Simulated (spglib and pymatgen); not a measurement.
```cif
data_Ba6N2
_chemical_formula_sum 'Ba6 N2'
_space_group_name_H-M_alt 'P63/mcm'
_space_group_IT_number 193
_space_group_name_Hall '-P 6c 2'
_cell_length_a 7.79559
_cell_length_b 7.79559
_cell_length_c 7.11102
_cell_angle_alpha 90.000
_cell_angle_beta 90.000
_cell_angle_gamma 120.000
loop_
_atom_site_label
_atom_site_type_symbol
_atom_site_symmetry_multiplicity
_atom_site_Wyckoff_symbol
_atom_site_fract_x
_atom_site_fract_y
_atom_site_fract_z
_atom_site_occupancy
Ba1 Ba 6 g 0.26930 0.26930 0.75000 1
N1 N 2 b 0.00000 0.00000 0.00000 1
```

Question: What layers does a cut along (001) meet, and what is the surface unit cell?

Answer: Surface mesh 7.796 Å × 7.796 Å, angle 120.0°, area 52.63 Å². The stacking repeats (up to a lateral shift) every 7.111 Å. Layers (atoms within 0.1 Å grouped), per mesh:

```
layer  height (Å)  atoms  gap to next (Å)
-----  ----------  -----  ---------------
1            0.00    Ba3             1.78
2            1.78      N             1.78
3            3.56    Ba3             1.78
4            5.33      N             1.78
```

The structure is the DFT-relaxed one (GGA, GGA+U or r2SCAN) of Materials Project entry mp-10736. (spglib and pymatgen; tolerance 0.01 Å.)
